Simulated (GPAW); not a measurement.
# Core-hole calculation of the Se K edge in zinc-blende (ZnSe)₁₋ₓ(BeSe)ₓ at x = 0.5, part 2 of 3

What does the Se K edge look like in zinc-blende (ZnSe)₁₋ₓ(BeSe)ₓ at x = 0.5?

GPAW 26.7.0; X-ray absorption from dipole matrix elements to empty bands, plane-wave PAW PBE.

So far. Step 3 (The field without a hole): The mesh shows a gap of 2.40 eV. The excited electron is kept all the same, so that all members of the series, with or without a gap, are treated alike.

## (5) Spectrum with XCH, Se atom 2

The holes are 7.6 Å apart. In GPAW the data set carries the hole's charge, so charge=0 means a charged cell and charge=-1 a neutral one. The excited electron is kept in the cell, where it fills the lowest empty states and screens the hole. After the field has converged, empty bands are computed with the density fixed and the dipole matrix elements are summed.

The absorber has 2 Be at 2.25 Å and 2 Zn at 2.42 Å (distorted tetrahedral).

xas.py

```python
import numpy as np
from ase import Atoms
from ase.parallel import parprint, paropen
from gpaw import GPAW, PW, FermiDirac, Mixer, MixerDif, setup_paths
from gpaw.test import gen
setup_paths.insert(0, '.')
gen('Se', name='fch1s', xcname='PBE', corehole=(1, 0, 1), write_xml=True)
from gpaw.mpi import world
world.barrier()

atoms = Atoms('BeSeBeSeZnSeBeSeZnSeZnSeBeSeZnSe',
    cell=[[0, 5.4035, 5.4035],
     [5.4035, 0, 5.4035],
     [5.4035, 5.4035, 0]],
    scaled_positions=[[0.9995747, 0.0011459, 0.0000266],
     [0.1116153, 0.1127934, 0.1374155],
     [0.9986919, 0.0015145, 0.4982192],
     [0.1058824, 0.1316565, 0.6307149],
     [0.0021424, 0.5014972, 0.9991422],
     [0.1303717, 0.6319313, 0.1314245],
     [0.0006734, 0.5007226, 0.5008781],
     [0.112147, 0.6402619, 0.6106593],
     [0.4991798, 0.0011312, 0.000195],
     [0.6383101, 0.1388695, 0.1102972],
     [0.4965449, 0.9978012, 0.4984331],
     [0.6464707, 0.1162347, 0.6162552],
     [0.4993149, 0.4998447, 0.9995767],
     [0.6169717, 0.617265, 0.1170137],
     [0.4996889, 0.5002303, 0.5010173],
     [0.6391722, 0.6098695, 0.638816]],
    pbc=True)
atoms.calc = calc = GPAW(legacy_gpaw=True, mode=PW(400, force_complex_dtype=True), xc='PBE', setups={1: 'fch1s'},
    kpts={'size': (3, 3, 3), 'gamma': True}, occupations=FermiDirac(0.04),
    charge=-1, mixer=Mixer(0.1, 5, 50), maxiter=150,
    convergence={'density': 0.0001, 'eigenstates': 1e-6}, txt='scf.txt')
energy = atoms.get_potential_energy() + calc.get_reference_energy()
ef = calc.get_fermi_level()
out = dict(energy=energy, fermi=ef, forces=atoms.get_forces().tolist())
parprint(f'all-electron energy {energy:.4f} eV, Fermi level {ef:.4f} eV')
ev = np.array([[calc.get_eigenvalues(k, s) for k in range(len(calc.get_ibz_k_points()))] for s in range(calc.get_number_of_spins())])
out['homo'], out['lumo'], out['counts'] = ev[ev < ef].max(), ev[ev > ef].min(), sorted(set((ev < ef).sum((0, 2)).tolist()))
out['filled'] = (ev[:, 0] < ef).sum(1).tolist()

from ase.units import Ha
from gpaw.xas import dipole_matrix_elements
nb = int(calc.get_number_of_electrons() / 2) + 162
top, nb = nb, nb + 8 + nb // 12
nscf = calc.fixed_density(kpts={'size': (4, 4, 4), 'gamma': True}, nbands=nb,
    convergence={'bands': top, 'eigenstates': 5e-3}, maxiter=60, txt='nscf.txt')
cell = atoms.cell.array
ops = [cell.T @ U.T @ np.linalg.inv(cell.T) for U in nscf.wfs.kd.symmetry.op_scc]
filled = [52]  # bands filled in the ground state, by spin
E = np.arange(-6, 30, 0.1)
fwhm = np.interp(E, [4, 25], [2.33, 3.5])
Y, X, zero, highest = 0, 0, 1e9, 1e9
for spin in range(nscf.get_number_of_spins()):
    wfs = nscf.wfs
    mine = wfs.bd.get_slice()  # this rank's bands
    A = dipole_matrix_elements(wfs.setups[1])
    eps = np.zeros((wfs.kd.nibzkpts, nb))
    d = np.zeros((3, A.shape[1], wfs.kd.nibzkpts, nb), complex)
    for kpt in wfs.kpt_u:
        if kpt.s == spin and 1 in kpt.P_ani:
            eps[kpt.k, mine] = kpt.eps_n * Ha
            d[:, :, kpt.k, mine] = (kpt.weight * wfs.nspins / 2) ** 0.5 * np.inner(A, kpt.P_ani[1])
    world.sum(eps)
    world.sum(d)
    T = np.einsum('amkn,bmkn->abkn', d, d.conj()).real
    T = sum(np.einsum('ai,ijkn,bj->abkn', R, T, R) for R in ops) / len(ops)
    empty = np.ones_like(eps, bool) & (np.arange(nb) >= filled[spin])
    zero, highest = min(zero, eps[empty].min()), min(highest, eps[:, top - 1].min())
    lines = [(eps, T, empty)] if spin == 0 else lines + [(eps, T, empty)]
for eps, T, empty in lines:
    f = np.einsum('aakn->akn', T).reshape(3, -1)
    x = eps.ravel() - zero
    w = np.interp(x, E, fwhm) / 2.35482
    g = np.exp(-0.5 * ((E[:, None] - x) / w) ** 2) / (w * (2 * np.pi) ** 0.5)
    Y = Y + (f * empty.ravel()) @ g.T
    X = X + (f * ~empty.ravel()) @ g.T
out.update(E=E.round(2).tolist(), xas=Y.tolist(), xes=X.tolist(), zero=zero, valid=highest - zero, nk=len(eps), nb=nb)
for i in range(0, len(E), 10):
    parprint(f'{E[i]:7.2f}', *(f'{v:10.3e}' for v in Y[:, i]))
import json
with paropen('out.json', 'w') as f:
    json.dump(out, f)
```

Command:

```console
$ OMP_NUM_THREADS=1 mpirun -n 4 gpaw python xas.py
```

Numbers of over 12 decimals in the logs are rounded to 6 here.

The log of the run:

```text
Input parameters:
  charge: -1
  convergence: {density: 0.0001,
                eigenstates: 1e-06}
  kpts: {gamma: True,
         size: (3, 3, 3)}
  maxiter: 150
  mixer: {backend: pulay,
          beta: 0.1,
          method: separate,
          nmaxold: 5,
          weight: 50}
  mode: {ecut: 400.0,
         force_complex_dtype: True,
         name: pw}
  occupations: {fixmagmom: False,
                name: fermi-dirac,
                width: 0.04}
  setups: {1: fch1s}
  xc: PBE

Initialize ...

[... PAW data sets ...]

Reference energy: -713162.996641  # eV

Spin-paired calculation

[... convergence settings ...]
Symmetries present (total): 1
  [... symmetry matrices ...]

27 k-points: 3 x 3 x 3 Monkhorst-Pack grid
14 k-points in the irreducible part of the Brillouin zone
       k-points in crystal coordinates                weights
   0:     0.00000000    0.00000000    0.00000000          1/27
   1:     0.00000000    0.00000000    0.33333333          2/27
   2:     0.00000000    0.33333333   -0.33333333          2/27
   3:     0.00000000    0.33333333    0.00000000          2/27
   4:     0.00000000    0.33333333    0.33333333          2/27
   5:     0.33333333   -0.33333333   -0.33333333          2/27
   6:     0.33333333   -0.33333333    0.00000000          2/27
   7:     0.33333333   -0.33333333    0.33333333          2/27
   8:     0.33333333    0.00000000   -0.33333333          2/27
   9:     0.33333333    0.00000000    0.00000000          2/27
          ...
  13:     0.33333333    0.33333333    0.33333333          2/27

Wave functions: Plane wave expansion
  Cutoff energy: 400.000 eV
  Number of coefficients (min, max): 5714, 5769
  Pulay-stress correction: 0.000000 eV/Ang^3 (de/decut=0.000000)
  Using FFTW library
  Wavefunction extrapolation:
    Improved wavefunction reuse through dual PAW basis

Occupation numbers: Fermi-Dirac:
  width: 0.0400  # eV

Eigensolver
   Davidson(niter=2)

Densities:
  Coarse grid: 36*36*36 grid
  Fine grid: 72*72*72 grid
  Total Charge: 0.000000

Density mixing:
  Method: separate
  Backend: pulay
  Linear mixing parameter: 0.1
  old densities: 5
  Width of damping distribution: 1.1
  Damping of long wavelength oscillations: 50

[... Hamiltonian set-up ...]
Number of atoms: 16
Number of atomic orbitals: 84
Number of bands in calculation: 67
Number of valence electrons: 105
Bands to converge: occupied

... initialized

Initializing position-dependent things.

Density initialized from atomic densities
Creating initial wave functions:
  67 bands from LCAO basis set

                              Zn
                            Se
                  Be            Be
                   Se
          Be         SeZn

            Se            Se
                              Zn
                  Se
        Zn            Be
                   Se
           Se

Atomic positions and initial magnetic moments

Positions:
   0 Be     0.006336    5.401346    5.407394    ( 0.0000,  0.0000,  0.0000)
   1 Se     1.352004    1.345638    1.212592    ( 0.0000,  0.0000,  0.0000)
   2 Be     2.700311    8.088559    5.404615    ( 0.0000,  0.0000,  0.0000)
   3 Se     4.119474    3.980204    1.283541    ( 0.0000,  0.0000,  0.0000)
   4 Zn     8.108705    5.410441    2.721417    ( 0.0000,  0.0000,  0.0000)
   5 Se     4.124793    1.414616    4.119104    ( 0.0000,  0.0000,  0.0000)
   6 Be     5.412149    2.710134    2.709293    ( 0.0000,  0.0000,  0.0000)
[...]
13 Se     3.967675    3.966090    6.669198    ( 0.0000,  0.0000,  0.0000)
  14 Zn     5.410241    5.407316    5.403063    ( 0.0000,  0.0000,  0.0000)
  15 Se     6.747272    6.905609    6.749197    ( 0.0000,  0.0000,  0.0000)

Unit cell:
           periodic     x           y           z      points  spacing
  1. axis:    yes    0.000000    5.403500    5.403500    36     0.1733
  2. axis:    yes    5.403500    0.000000    5.403500    36     0.1733
  3. axis:    yes    5.403500    5.403500    0.000000    36     0.1733

  Lengths:   7.641703   7.641703   7.641703
  Angles:   60.000000  60.000000  60.000000

Effective grid spacing dv^(1/3) = 0.1891

iter:   1   -69.146571
iter:   2   -68.263177   -0.66  -1.17
iter:   3   -66.771999   -1.04  -1.22
iter:   4   -66.772932   -1.73  -1.44
iter:   5   -66.784614c  -2.23  -1.52
iter:   6   -66.750926c  -2.77  -2.00
iter:   7   -66.740303c  -3.06  -2.11
iter:   8   -66.740058c  -3.96  -2.59
iter:   9   -66.738932c  -3.66  -2.68
iter:  10   -66.737818c  -4.56  -3.08
iter:  11   -66.737713c  -5.05  -3.29
iter:  12   -66.737682c  -5.50  -3.43
iter:  13   -66.737770c  -5.54  -3.62
iter:  14   -66.737706c  -6.01c -3.77
iter:  15   -66.737693c  -6.02c -4.08c

Converged after 15 iterations.

Dipole moment: (-32.189830, -35.244826, -35.432906) |e|*Ang

Energy contributions relative to reference atoms: (reference = -713162.996641)

Kinetic:       +130.567502
Potential:     -117.125822
External:        +0.000000
XC:             -79.317682
Entropy (-ST):   -0.012286
Local:           -0.855548
SIC:             +0.000000
--------------------------
Free energy:    -66.743836
Extrapolated:   -66.737693

Showing only first 2 kpts
 Kpt  Band  Eigenvalues  Occupancy
  0    50      4.48537    2.00000
  0    51      4.52314    2.00000
  0    52      6.40006    2.00000
  0    53      6.97720    1.99992

  1    50      4.11511    2.00000
  1    51      4.30401    2.00000
  1    52      7.19785    1.98089
[...]
Fermi level: 7.38348

No gap
No difference between direct/indirect transitions

Forces in eV/Ang:
  0 Be   -0.62025   -0.62675   -0.63517
  1 Se   -0.00912   -0.04632   -0.63536
  2 Be    0.59392    0.64646   -0.62647
  3 Se    0.03901   -0.00198    0.01789
  4 Zn    0.57472   -0.55695    0.70004
  5 Se    0.18538    0.04833    0.14022
  6 Be    0.02201   -0.06614   -0.02393
[...]
13 Se   -0.02339    0.03198   -0.03599
 14 Zn    0.05817    0.02615    0.00028
 15 Se    0.00395    0.02650    0.04276
Scalar-relativistic atomic PBE calculation for Se (Selenium, Z=34)
Core hole in 1s state (1s occupation: 1.0)
600 radial gridpoints.
|------------------------------------------------|
|------------------------------------------------|
[... the atom generator's iteration count ...]

Energy contributions:
-------------------------
Kinetic:    +1995.332652
XC:           -77.338929
Potential:  -3880.415820
-------------------------
Total:      -1962.422097

state      eigenvalue         ekin         rmax
-----------------------------------------------
1s^1.0 :  -474.645999   596.265971        0.029
2s^2.0 :   -62.888667   119.745014        0.161
2p^6.0 :   -56.461753   117.818727        0.128
3s^2.0 :    -8.979962    28.652734        0.489
3p^6.0 :    -6.776424    26.375695        0.482
3d^10.0:    -2.889029    21.572423        0.430
4s^2.0 :    -1.099374     4.413458        1.422
4p^4.0 :    -0.643622     3.138376        1.627
-----------------------------------------------
(units: Bohr and Hartree)

Generating PAW setup
Kinetic energy of the core from tauc = 1996.400626
Cutoffs:
rc(s)=1.600
rc(p)=1.900
rc(d)=1.600
rc(vbar)=1.440
rc(comp)=1.600
rc(nct)=1.900

Kinetic energy of the core states: 1973.952231
Charge: 1.0
Core electrons: 27.0
Valence electrons: 6.0
Pseudo-core charge: 0.683671
Shape function alpha=3.906
Pseudo-electron charge 7.110734
state    eigenvalue         norm
--------------------------------
4s(2) :    -1.099374     1.141074
*s    :    -0.099374
4p(4) :    -0.643622     1.036229
*p    :     0.356378
*d    :     0.000000
--------------------------------

Diagonalizing with gridspacing h=0.050

state   all-electron     PAW
-------------------------------
4s:      -1.099374    -1.100023
4p:      -0.643622    -0.644201
*d:                   -0.133486
*f:                   -0.018142
-------------------------------
all-electron energy -713229.7343 eV, Fermi level 7.3835 eV
[...]
27.00  7.792e-08  7.827e-08  8.117e-08
  28.00  8.193e-08  8.254e-08  8.437e-08
  29.00  8.219e-08  8.309e-08  8.181e-08
```

It took 4.3 min on 4 MPI ranks of Arm Neoverse V2, shared host; peak memory 0.66 GiB; 17 min of CPU time.

The Se K spectrum, Se atom 2, excited-electron core hole (neutral cell) (energy from the bottom of the conduction band, which holds the excited electron; intensity scaled to a mean of 1 over the first 20 eV):

| E (eV) | isotropic | ε ∥ x | ε ∥ z |
| --- | --- | --- | --- |
| -2.0 | 0.00 | 0.00 | 0.00 |
| -1.4 | 0.01 | 0.01 | 0.01 |
| -0.8 | 0.05 | 0.04 | 0.06 |
| -0.2 | 0.15 | 0.14 | 0.18 |
| 0.4 | 0.36 | 0.33 | 0.41 |
| 1.0 | 0.65 | 0.61 | 0.73 |
| 1.6 | 0.94 | 0.89 | 1.04 |
| 2.2 | 1.16 | 1.12 | 1.23 |
| 2.8 | 1.31 | 1.30 | 1.34 |
| 3.4 | 1.45 | 1.47 | 1.42 |
| 4.0 | 1.53 | 1.57 | 1.48 |
| 4.6 | 1.52 | 1.56 | 1.45 |
| 5.2 | 1.44 | 1.48 | 1.39 |
| 5.8 | 1.41 | 1.43 | 1.35 |
| 6.4 | 1.41 | 1.43 | 1.36 |
| 7.0 | 1.39 | 1.41 | 1.35 |
| 7.6 | 1.32 | 1.33 | 1.29 |
| 8.2 | 1.22 | 1.23 | 1.19 |
| 8.8 | 1.11 | 1.13 | 1.09 |
| 9.4 | 1.00 | 1.01 | 0.99 |
| 10.0 | 0.89 | 0.89 | 0.88 |
| 10.6 | 0.80 | 0.80 | 0.80 |
| 11.2 | 0.76 | 0.76 | 0.77 |
| 11.8 | 0.77 | 0.76 | 0.78 |
| 12.4 | 0.79 | 0.79 | 0.81 |
| 13.0 | 0.81 | 0.81 | 0.84 |
| 13.6 | 0.82 | 0.81 | 0.85 |
| 14.2 | 0.83 | 0.81 | 0.85 |
| 14.8 | 0.82 | 0.81 | 0.84 |
| 15.4 | 0.82 | 0.81 | 0.82 |
| 16.0 | 0.81 | 0.81 | 0.81 |
| 16.6 | 0.81 | 0.81 | 0.81 |
| 17.2 | 0.81 | 0.81 | 0.81 |
| 17.8 | 0.82 | 0.81 | 0.82 |
| 18.4 | 0.82 | 0.81 | 0.82 |
| 19.0 | 0.81 | 0.80 | 0.81 |
| 19.6 | 0.79 | 0.79 | 0.79 |
| 20.2 | 0.77 | 0.77 | 0.77 |
| 20.8 | 0.76 | 0.76 | 0.75 |
| 21.4 | 0.76 | 0.77 | 0.75 |
| 22.0 | 0.78 | 0.78 | 0.77 |
| 22.6 | 0.80 | 0.80 | 0.80 |
| 23.2 | 0.82 | 0.82 | 0.82 |
| 23.8 | 0.82 | 0.82 | 0.83 |
| 24.4 | 0.82 | 0.82 | 0.82 |
| 25.0 | 0.81 | 0.81 | 0.82 |
| 25.6 | 0.81 | 0.80 | 0.82 |
| 26.2 | 0.82 | 0.81 | 0.84 |
| 26.8 | 0.84 | 0.83 | 0.86 |
| 27.4 | 0.87 | 0.86 | 0.89 |

Main maxima below 26 eV (height): 4.2 eV (1.54) and 14.0 eV (0.83). A K edge sees empty p states on the absorber.

The energy difference (zero at 12695 eV) isn't read as a photon energy: for so heavy an absorber the terms left out (the hole's spin, the functional's error) amount to tens of eV or more.

## (6) Reference energy of the cell

The absorbing element, whose data set is made anew, changes for the next run, so it gets a reference energy of its own.

scf.py

```python
import numpy as np
from ase import Atoms
from ase.parallel import parprint, paropen
from gpaw import GPAW, PW, FermiDirac, Mixer, MixerDif, setup_paths
from gpaw.test import gen
setup_paths.insert(0, '.')
gen('Zn', name='nch1s', xcname='PBE', corehole=(1, 0, 0), write_xml=True)
from gpaw.mpi import world
world.barrier()

atoms = Atoms('BeSeBeSeZnSeBeSeZnSeZnSeBeSeZnSe',
    cell=[[0, 5.4035, 5.4035],
     [5.4035, 0, 5.4035],
     [5.4035, 5.4035, 0]],
    scaled_positions=[[0.9995747, 0.0011459, 0.0000266],
     [0.1116153, 0.1127934, 0.1374155],
     [0.9986919, 0.0015145, 0.4982192],
     [0.1058824, 0.1316565, 0.6307149],
     [0.0021424, 0.5014972, 0.9991422],
     [0.1303717, 0.6319313, 0.1314245],
     [0.0006734, 0.5007226, 0.5008781],
     [0.112147, 0.6402619, 0.6106593],
     [0.4991798, 0.0011312, 0.000195],
     [0.6383101, 0.1388695, 0.1102972],
     [0.4965449, 0.9978012, 0.4984331],
     [0.6464707, 0.1162347, 0.6162552],
     [0.4993149, 0.4998447, 0.9995767],
     [0.6169717, 0.617265, 0.1170137],
     [0.4996889, 0.5002303, 0.5010173],
     [0.6391722, 0.6098695, 0.638816]],
    pbc=True)
atoms.calc = calc = GPAW(legacy_gpaw=True, mode=PW(400, force_complex_dtype=True), xc='PBE', setups={4: 'nch1s'},
    kpts={'size': (3, 3, 3), 'gamma': True}, occupations=FermiDirac(0.02),
    charge=0, mixer=Mixer(0.1, 5, 50), maxiter=150,
    convergence={'density': 0.0001, 'eigenstates': 1e-6}, txt='scf.txt')
energy = atoms.get_potential_energy() + calc.get_reference_energy()
ef = calc.get_fermi_level()
out = dict(energy=energy, fermi=ef, forces=atoms.get_forces().tolist())
parprint(f'all-electron energy {energy:.4f} eV, Fermi level {ef:.4f} eV')
ev = np.array([[calc.get_eigenvalues(k, s) for k in range(len(calc.get_ibz_k_points()))] for s in range(calc.get_number_of_spins())])
out['homo'], out['lumo'], out['counts'] = ev[ev < ef].max(), ev[ev > ef].min(), sorted(set((ev < ef).sum((0, 2)).tolist()))
out['filled'] = (ev[:, 0] < ef).sum(1).tolist()
import json
with paropen('out.json', 'w') as f:
    json.dump(out, f)
```

Command:

```console
$ OMP_NUM_THREADS=1 mpirun -n 4 gpaw python scf.py
```

The log of the run:

```text
Input parameters:
  convergence: {density: 0.0001,
                eigenstates: 1e-06}
  kpts: {gamma: True,
         size: (3, 3, 3)}
  maxiter: 150
  mixer: {backend: pulay,
          beta: 0.1,
          method: separate,
          nmaxold: 5,
          weight: 50}
  mode: {ecut: 400.0,
         force_complex_dtype: True,
         name: pw}
  occupations: {fixmagmom: False,
                name: fermi-dirac,
[...]
*s    :     0.780349
4p(0) :    -0.041035     1.007410
*p    :     0.958965
3d(10):    -0.372700     0.153765
*d    :     0.627300
--------------------------------

Diagonalizing with gridspacing h=0.050

state   all-electron     PAW
-------------------------------
4s:      -0.219651    -0.219820
4p:      -0.041035    -0.041071
3d:      -0.372700    -0.373322
*f:                    0.071886
-------------------------------
all-electron energy -725924.9386 eV, Fermi level 5.4848 eV
[key lines of the parts left out:]
Converged after 16 iterations.
Dipole moment: (-31.325293, -34.361250, -34.429687) |e|*Ang
Free energy:    -58.634306
Fermi level: 5.48480
```

Run time: 45 s. Hardware: 4 MPI ranks; peak memory 0.32 GiB; 3 min of CPU time.

Reference energy: -725924.939 eV with the cores included.

(Continued in part 3 of 3.)

[Banner, clock and machine lines of the logs are left out without a mark of their own.]

[Logs are printed without paths, hosts, clocks, repeated set-up lines and the standing remarks that a program may print on its own settings, such as how far it seeks lower states.]

[Hosts, paths, dates, database ids (printed as entryN), source tags and the programs' standing remarks are cut or masked in the printed files.]

[Lists of maxima count a maximum above −3 eV only where it reaches 4 % of the highest in the window and stands out from its surroundings by 2 % of it (1.5 % where it reaches 55 %); shoulders and weaker maxima are passed over, and of the rest the first, up to two pre-edge ones and the few strongest are named.]
